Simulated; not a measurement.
Conformers of C5H6O2 (SMILES OCc1ccco1), B3LYP-D3(BJ)/def2-TZVP minima from an xTB search, which can miss the lowest.
Conformer 1 (charge 0, multiplicity 1):
```tsv
atom	x (Å)	y (Å)	z (Å)
O	2.4345	0.4333	0.8523
C	1.6982	-0.2752	-0.1459
C	0.2303	-0.0939	-0.0363
C	-0.6945	0.5944	-0.7528
C	-1.9544	0.3929	-0.1033
C	-1.7049	-0.4003	0.9660
O	-0.3803	-0.7126	1.0234
H	2.1321	0.1320	1.7163
H	2.0313	0.1195	-1.1044
H	1.9446	-1.3433	-0.1138
H	-0.5020	1.1805	-1.6354
H	-2.9121	0.7879	-0.3965
H	-2.3228	-0.8153	1.7421
```
Conformer 2 (charge 0, multiplicity 1, Z-matrix in Å and degrees):
```
C
C 1 1.3605
O 1 1.3671 2 109.42
C 3 1.3591 1 107.37 2 -0.05
C 4 1.3557 3 110.45 1 0.09
H 4 1.0755 5 133.49 2 -179.90
H 5 1.0766 4 126.51 6 -0.05
H 2 1.0773 1 125.95 3 -179.71
C 1 1.4826 2 132.81 8 2.31
H 9 1.0907 1 110.52 2 -135.26
H 9 1.0955 10 108.10 1 -118.14
O 9 1.4283 10 105.29 11 -118.84
H 12 0.9641 9 108.01 10 -172.22
```

Correlated levels freeze the cores. MP2 and its Hartree–Fock in cc-pVQZ are density fitted.

Run with an electronic-structure code (Gaussian basis) for Hartree–Fock, density functionals and correlated methods. Values without a source in brackets are computed.

The energy of conformer 2 above conformer 1 is E(conformer 2) − E(conformer 1). Total energies (hartree):

| level | conformer 2 | conformer 1 |
|---|---|---|
| HF/cc-pVTZ | -342.6415274 | -342.6420548 |
| MP2/cc-pVTZ | -343.9181238 | -343.9182537 |
| HF/cc-pVQZ | -342.6654530 | -342.6659747 |
| MP2/cc-pVQZ | -344.0295142 | -344.0296705 |
| CCSD(T)/cc-pVTZ | -344.0002892 | -344.0006338 |

### Question
Work out the energy of conformer 2 above conformer 1 at the basis-set limit: extrapolate the MP2 correlation part as X⁻³, take Hartree–Fock from the larger set, and add the CCSD(T) − MP2 difference of cc-pVTZ.

### Answer

1. Differences (1 hartree = 627.509 kcal/mol): HF/cc-pVTZ 0.331; MP2/cc-pVTZ 0.081; HF/cc-pVQZ 0.327; MP2/cc-pVQZ 0.098; CCSD(T)/cc-pVTZ 0.216.
2. Correlation parts, MP2 less HF: -0.249 in cc-pVTZ (X = 3), -0.229 in cc-pVQZ (X = 4).
3. Limit (4³·(-0.229) − 3³·(-0.249))/(4³ − 3³) = -0.215; with HF/cc-pVQZ it gives 0.113.
4. CCSD(T) less MP2 in cc-pVTZ: 0.135.
Result: 0.25 kcal/mol, against 0.08 at MP2/cc-pVTZ. It is an estimate of this method's limit, not of the exact value.

The program is a quantum-chemistry and plane-wave code.
